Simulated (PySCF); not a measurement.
Calculation: ωB97X-D3(BJ)/def2-TZVP // PBE0-D3(BJ)/def2-SVP (PySCF). Gas-phase values, no solvent. One relaxed conformer stands for a flexible species; it need not be the lowest. 

Reference species (SMILES): `[Br][Ge]([Br])([Br])[Br]` (neutral, multiplicity 1).

```
Property                   Value
----------------------  --------
HOMO–LUMO gap           10.33 eV
S1 oscillator strength     0.000
```

Changed species: `C[O][Ge]([Br])([Br])[Br]` (C–O–Ge–Br torsion 60°) (1 of 4 Br replaced by OCH3; the reference has 0 of 4 Br replaced by OCH3).

Question: Predict the effect on the HOMO–LUMO gap and S1 oscillator strength.

Answer: the HOMO–LUMO gap goes up by 0.52 eV, to 10.85 eV; the S1 oscillator strength stays essentially unchanged.
